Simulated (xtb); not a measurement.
C2H2, singlet, geometry from GFN2-xTB; xtb with GFN1-xTB.

Here is a job for xtb.
```
$ xtb mol.xyz --gfn 1 --json

# file mol.xyz
4

C     -0.42358987     0.04211197     0.18653528
C      0.74588654    -0.07415368    -0.32846431
H     -0.65829888     0.73527653     0.98225098
H     -1.27548111    -0.54302623    -0.13067682
```

### Question
Predict the main parts of the log of this xtb run.

### Answer

```
   ID    Z sym.   atoms
    1    6 C      1, 2
    2    1 H      3, 4

           -------------------------------------------------
          |                Calculation Setup                |
           -------------------------------------------------

           -------------------------------------------------
          |                 G F N 1 - x T B                 |
           -------------------------------------------------

          ...................................................
          :                      SETUP                      :
          :.................................................:
          :  # basis functions                  12          :
          :  # atomic orbitals                  12          :
          :  # shells                            8          :
          :  # electrons                        10          :
          :  # halogen bonds                     0          :
          :  max. iterations                   250          :
          :  Hamiltonian                  GFN1-xTB          :
          :  restarted?                      false          :
          :  GBSA solvation                  false          :
          :  PC potential                    false          :
          :  electronic temp.          300.0000000     K    :
          :  accuracy                    1.0000000          :
          :  -> integral cutoff          0.2500000E+02      :
          :  -> integral neglect         0.1000000E-07      :
          :  -> SCF convergence          0.1000000E-05 Eh   :
          :  -> wf. convergence          0.2000000E-04 e    :
          :  Broyden damping             0.4000000          :
          :  net charge                          0          :
          :  unpaired electrons                  0          :
          ...................................................

 iter      E             dE          RMSdq      gap      omega  full diag
   1     -5.2168668 -0.521687E+01  0.781E+00    2.27       0.0  T
   2     -5.2204756 -0.360875E-02  0.458E+00    2.32       1.0  T
   3     -5.2201718  0.303778E-03  0.822E-01    2.34       1.0  T
   4     -5.2208064 -0.634629E-03  0.132E-01    2.34       1.0  T
   5     -5.2208228 -0.164244E-04  0.859E-03    2.34       5.8  T
   6     -5.2208230 -0.158402E-06  0.247E-04    2.34     202.6  T
   7     -5.2208230 -0.280655E-10  0.772E-05    2.34     647.3  T
   8     -5.2208230 -0.217248E-11  0.135E-06    2.34   37034.2  T

[...]
         :: total energy              -5.121919295420 Eh    ::
[...]
      -------------------------------------------------------------
         1        2.0000           -0.6345673             -17.2675
         2        2.0000           -0.5618765             -15.2894
         3        2.0000           -0.5407586             -14.7148
         4        2.0000           -0.4478720             -12.1872
         5        2.0000           -0.4137389             -11.2584 (HOMO)
         6                         -0.3278325              -8.9208 (LUMO)
         7                         -0.2229576              -6.0670
         8                         -0.1193608              -3.2480
         9                         -0.0736401              -2.0038
        10                          0.3386539               9.2152
        11                          0.3598211               9.7912
        12                          0.6949356              18.9102
      -------------------------------------------------------------
                  HL-Gap            0.0859063 Eh            2.3376 eV
             Fermi-level           -0.3707857 Eh          -10.0896 eV

  Mulliken/CM5 charges         n(s)   n(p)   n(d)
     1C    -0.09896 -0.19665   1.039  3.060  0.000
     2C    -0.06558 -0.07375   1.619  2.446  0.000
     3H     0.08227  0.13520   0.918  0.000  0.000
     4H     0.08227  0.13520   0.918  0.000  0.000

Wiberg/Mayer (AO) data.
largest (>0.10) Wiberg bond orders for each atom

 ---------------------------------------------------------------------------
     #   Z sym  total        # sym  WBO       # sym  WBO       # sym  WBO
 ---------------------------------------------------------------------------
     1   6 C    3.991 --     2 C    2.205     3 H    0.893     4 H    0.893
     2   6 C    2.402 --     1 C    2.205
     3   1 H    1.004 --     1 C    0.893
     4   1 H    1.004 --     1 C    0.893
 ---------------------------------------------------------------------------

Topologies differ in total number of bonds
Writing topology from bond orders to xtbtopo.mol

 dipole moment from electron density (au)
     X       Y       Z
  -0.9471   0.0942   0.4171  total (Debye):    2.641

           -------------------------------------------------
          | TOTAL ENERGY               -5.121919295420 Eh   |
          | GRADIENT NORM               0.010222120352 Eh/α |
          | HOMO-LUMO GAP               2.337630180671 eV   |
           -------------------------------------------------

normal termination of xtb
```
